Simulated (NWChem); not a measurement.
A series in which one site is exchanged, each optimised at PBE0/def2-SVP with NWChem, gas phase unless a solvent is named. All stand in one matching conformer (torsions within 35°), which need not be the lowest. For some, no frequency run checked for a minimum. def2 effective core potentials on In; no spin-orbit coupling.

A: [N]([Al]([Cl])[Cl])=C=O (CAlCl₂NO; site = Al)
B: C(=[N][Ga]([Cl])[Cl])=O (CCl₂GaNO; site = Ga)
C: O=C=[N][In]([Cl])[Cl] (CCl₂InNO; site = In)
D: O=C=NB(Cl)Cl (CBCl$_{2}$NO; site = B)

Question: Rank them by static polarisability, CAM-B3LYP/def2-SVPD (bohr³), lowest first.

Answer: D (64.2), A (69.5), B (73.6), C (81.7)
